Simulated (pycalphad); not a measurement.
Computed with pycalphad from the COST 507 light-alloy database (1999), at 1 atm. The data set is of 1999 and partly superseded. Kinetics are ignored, which matters at the lower temperatures.

Q: How does the equilibrium phase assembly of Cu-1.03Ni (at.%) change on cooling from 1950 K to 525 K?

A: 
```json
[
 {"T (K)": "1364.1", "phases above": "liquid", "phases below": "fcc + liquid"},
 {"T (K)": "1361.9", "phases above": "fcc + liquid", "phases below": "fcc"}
]
```
Changes were sought between steps of 75 K, so a narrower field can be missed.
